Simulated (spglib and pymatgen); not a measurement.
VSn$_{2}$: one structure

```
VSn2
1.0
    0.00000     4.70744     9.32447
    2.75603     0.00000     9.32447
    2.75603     4.70744     0.00000
V Sn
4 8
Direct
  0.87777   0.87777   0.62223
  0.62223   0.62223   0.87777
  0.37223   0.37223   0.62777
  0.62777   0.62777   0.37223
  0.91586   0.58414   0.91586
  0.58414   0.91586   0.58414
  0.33414   0.66586   0.33414
  0.66586   0.33414   0.66586
  0.16584   0.16584   0.33416
  0.33416   0.33416   0.16584
  0.08416   0.08416   0.91584
  0.91584   0.91584   0.08416
```

Compute the reciprocal basis b1, b2, b3 (a_i·b_j = 2π δ_ij).

rows in 1/Å:
```
-1.1399   0.6674   0.3369
 1.1399  -0.6674   0.3369
 1.1399   0.6674  -0.3369
```

Zone volume 1.025 Å⁻³.

Reduce the Γ-centred 6×6×6 Monkhorst–Pack mesh by symmetry and time reversal: how many points are left?

46 of 216.

The structure is the DFT-relaxed one (GGA, GGA+U or r2SCAN) of Materials Project entry mp-20887. (spglib and pymatgen; tolerance 0.01 Å.)
